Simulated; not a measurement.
Reaction (SMILES): COB(OC)N(C)C + 7 [H][H] (H2) -> B (BH3) + 4 C (CH4) + N (NH3) + 2 O (H2O)
Structures are relaxed separately at B3LYP-D3(BJ)/def2-TZVP, one conformer each, not searched for the lowest.

Quantity: energy of full hydrogenation (electronic energy difference), in kcal/mol. Cores are frozen in the correlated levels unless marked. Spin-orbit coupling is left out. No relativistic terms. Basis-set limits of correlation are two-point, X^-3; Hartree-Fock from the larger set. The bracket is a focal-point correction in the basis named.

Level to compare with: RI-MP2/CBS(cc-pVTZ,cc-pVQZ)+[CCSD(T)-MP2]/cc-pVTZ, -34.2 kcal/mol. It is a level with limits of its own, and the differences hold the functionals' basis error too.

Rank these functionals by how close they come to RI-MP2/CBS(cc-pVTZ,cc-pVQZ)+[CCSD(T)-MP2]/cc-pVTZ, closest first: LC-wPBE/def2-TZVPD; wB97M-V/def2-TZVPD; SVWN5/def2-TZVPD.

wB97M-V/def2-TZVPD (range-separated hybrid meta-GGA with VV10, -31.5 kcal/mol, difference 2.7), LC-wPBE/def2-TZVPD (range-separated hybrid, -39.3 kcal/mol, difference -5.1), SVWN5/def2-TZVPD (LDA, -16.5 kcal/mol, difference 17.7)
